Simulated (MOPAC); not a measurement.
Input for MOPAC: PM3 on GeH4Se2 (SMILES [SeH][GeH2][SeH]), a point of a torsion scan.

```
PM3 1SCF PRECISE CHARGE=0 THREADS=1
GeH4Se2

Se    -1.98642064 1     0.85222378 1    -0.18573346 1
Ge    -0.32640849 1    -0.80404604 1     0.01024672 1
Se    -1.12535785 1    -2.96065393 1    -0.36748165 1
H     -1.05625334 1     1.90717286 1     0.11367569 1
H      0.26877021 1    -0.79453396 1     1.40843425 1
H      0.81305498 1    -0.47525145 1    -0.94963644 1
H     -1.72034005 1    -2.61774044 1    -1.63406431 1
```

Program output:

```
*******************************************************************************
 **                                                                           **
 **                              MOPAC v23.2.5                                **
 **                                                                           **
 *******************************************************************************
 ** MOPAC's Digital Object Identifier: https://doi.org/10.5281/zenodo.6511958 **
 **                                                                           **
 ** Please cite the open-source release paper for use of this MOPAC version:  **
 ** J. E. Moussa and J. J. P. Stewart (2026)                                  **
 ** MOPAC: An open-source semiempirical molecular orbital program             **
 ** J. Open Source Softw., 11(119), 8025, https://doi.org/10.21105/joss.08025 **
 *******************************************************************************

                              PM3 CALCULATION RESULTS

 *******************************************************************************
 *  PM3        - The PM3 Hamiltonian to be used
 *
 *
 *
 *                 CHARGE ON SYSTEM = 0
 *
 *
 *
 *  PRECISE    - TIGHTER CRITERIA TO BE USED
 *  1SCF       - DO 1 SCF AND THEN STOP
 *  THREADS=1  - MULTI-THREADING NOT USED
 *  T=         - A TIME OF 172800.0 SECONDS REQUESTED
 *  DUMP=N     - RESTART FILE WRITTEN EVERY 7200.0 SECONDS REQUESTED
 *******************************************************************************
PM3 1SCF PRECISE CHARGE=0 THREADS=1
 GeH4Se2

   ATOM   CHEMICAL          X               Y               Z
  NUMBER   SYMBOL      (ANGSTROMS)     (ANGSTROMS)     (ANGSTROMS)

     1      Se         -1.98642064  *   0.85222378  *  -0.18573346  *
     2      Ge         -0.32640849  *  -0.80404604  *   0.01024672  *
     3      Se         -1.12535785  *  -2.96065393  *  -0.36748165  *
     4       H         -1.05625334  *   1.90717286  *   0.11367569  *
     5       H          0.26877021  *  -0.79453396  *   1.40843425  *
     6       H          0.81305498  *  -0.47525145  *  -0.94963644  *
     7       H         -1.72034005  *  -2.61774044  *  -1.63406431  *



          CARTESIAN COORDINATES

    NO.       ATOM           X           Y           Z

     1        Se         -1.9864      0.8522     -0.1857
     2        Ge         -0.3264     -0.8040      0.0102
     3        Se         -1.1254     -2.9607     -0.3675
     4         H         -1.0563      1.9072      0.1137
     5         H          0.2688     -0.7945      1.4084
     6         H          0.8131     -0.4753     -0.9496
     7         H         -1.7203     -2.6177     -1.6341

  H: (PM3): J. J. P. STEWART, J. COMP. CHEM. 10, 209 (1989).
 Ge: (PM3): J. J. P. STEWART, J. COMP. CHEM. 12, 320-341 (1991).
 Se: (PM3): J. J. P. STEWART, J. COMP. CHEM. 12, 320-341 (1991).

           Empirical Formula: H4 Se2 Ge  =     7 atoms



      MOLECULAR POINT GROUP   :   C1


      RHF CALCULATION, NO. OF DOUBLY OCCUPIED LEVELS = 10


 -------------------------------------------------------------------------------
 PM3 1SCF PRECISE CHARGE=0 THREADS=1
 GeH4Se2



     1SCF WAS SPECIFIED, SO BFGS WAS NOT USED
     SCF FIELD WAS ACHIEVED


                              PM3 CALCULATION
                                                       MOPAC v23.2.5 Linux




          FINAL HEAT OF FORMATION =         30.59924 KCAL/MOL =     128.02723 KJ/MOL


          COSMO AREA              =        133.50 SQUARE ANGSTROMS
          COSMO VOLUME            =        126.93 CUBIC ANGSTROMS

          IONIZATION POTENTIAL    =          9.664434 EV
          HOMO LUMO ENERGIES (EV) =         -9.664 -3.619
          NO. OF FILLED LEVELS    =         10
          MOLECULAR WEIGHT        =        234.5416         POINT GROUP:  C1

          MOLECULAR DIMENSIONS (Angstroms)

            Atom       Atom       Distance
            H     7    H     4     4.89596
           Se     1    H     5     3.14968
           Se     3    H     6     2.15968


          SCF CALCULATIONS        =          1





   ATOM   CHEMICAL          X               Y               Z
  NUMBER   SYMBOL      (ANGSTROMS)     (ANGSTROMS)     (ANGSTROMS)

     1      Se         -1.98642064  *   0.85222378  *  -0.18573346  *
     2      Ge         -0.32640849  *  -0.80404604  *   0.01024672  *
     3      Se         -1.12535785  *  -2.96065393  *  -0.36748165  *
     4       H         -1.05625334  *   1.90717286  *   0.11367569  *
     5       H          0.26877021  *  -0.79453396  *   1.40843425  *
     6       H          0.81305498  *  -0.47525145  *  -0.94963644  *
     7       H         -1.72034005  *  -2.61774044  *  -1.63406431  *

                             CARTESIAN COORDINATES

   1   Se       -1.986420640     0.852223780    -0.185733460
   2   Ge       -0.326408490    -0.804046040     0.010246720
   3   Se       -1.125357850    -2.960653930    -0.367481650
   4    H       -1.056253340     1.907172860     0.113675690
   5    H        0.268770210    -0.794533960     1.408434250
   6    H        0.813054980    -0.475251450    -0.949636440
   7    H       -1.720340050    -2.617740440    -1.634064310


           Empirical Formula: H4 Se2 Ge  =     7 atoms



      MOLECULAR POINT GROUP   :   C1


                  EIGENVALUES
 -19.65202 -19.58161 -15.75967 -14.09449 -13.90970 -12.97433 -11.37764 -11.31838
  -9.83754  -9.66443  -3.61947  -2.56161  -0.58022  -0.25952  -0.22957   2.28791


              NET ATOMIC CHARGES AND DIPOLE CONTRIBUTIONS

  ATOM NO.   TYPE          CHARGE      No. of ELECS.   s-Pop       p-Pop
    1         Se          -0.073202        6.0732     1.90555     4.16765
    2         Ge           0.218708        3.7813     0.60433     3.17697
    3         Se          -0.032199        6.0322     1.90355     4.12864
    4          H          -0.018650        1.0187     1.01865
    5          H          -0.031011        1.0310     1.03101
    6          H          -0.050157        1.0502     1.05016
    7          H          -0.013489        1.0135     1.01349
 DIPOLE           X         Y         Z       TOTAL
 POINT-CHG.     0.500    -0.455     0.248     0.720
 HYBRID         0.855     1.243    -0.594     1.621
 SUM            1.355     0.788    -0.346     1.605


          ATOMIC ORBITAL ELECTRON POPULATIONS

     Atom    s        px        py        pz
    1 Se   1.90555   1.12875   1.10152   1.93738
    2 Ge   0.60433   1.02843   1.05688   1.09165
    3 Se   1.90355   1.70923   1.16524   1.25418
    4  H   1.01865
    5  H   1.03101
    6  H   1.05016
    7  H   1.01349

 **********************
 *                    *
 * JOB ENDED NORMALLY *
 *                    *
 **********************




 == MOPAC DONE ==
```

The run finished.

Cost: roughly 0.010 core-seconds.
